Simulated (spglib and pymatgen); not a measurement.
Space group Pnma (No. 62); a = 7.252 Å, b = 14.254 Å, c = 7.571 Å, α = β = γ = 90.00°

```
atom  site  symmetry       x       y       z
----  ----  --------  ------  ------  ------
Pr      8d         1  0.4881  0.0980  0.1726
Sc      8d         1  0.1705  0.6256  0.1760
Sc      4c       .m.  0.1609  0.2500  0.9989
Si      4c       .m.  0.2881  0.2500  0.3834
Si      4c       .m.  0.0342  0.2500  0.6258
Si      8d         1  0.1512  0.0395  0.9633
```

Primitive lattice vectors (Å):
```
 7.2517   0.0000   0.0000
 0.0000  14.2542   0.0000
 0.0000   0.0000   7.5713
```

### Question
Compute the reciprocal basis b1, b2, b3 (a_i·b_j = 2π δ_ij).

### Answer
rows in 1/Å:
```
0.8664  0.0000  0.0000
0.0000  0.4408  0.0000
0.0000  0.0000  0.8299
```

Zone volume 0.3169 Å⁻³.

### Question
Reduce the Γ-centred 3×2×3 Monkhorst–Pack mesh by symmetry and time reversal: how many points are left?

### Answer
8 of 18.

Coordinates from mp-568831 of the Materials Project (computed, not measured). Worked out with spglib and pymatgen to 0.01 Å.
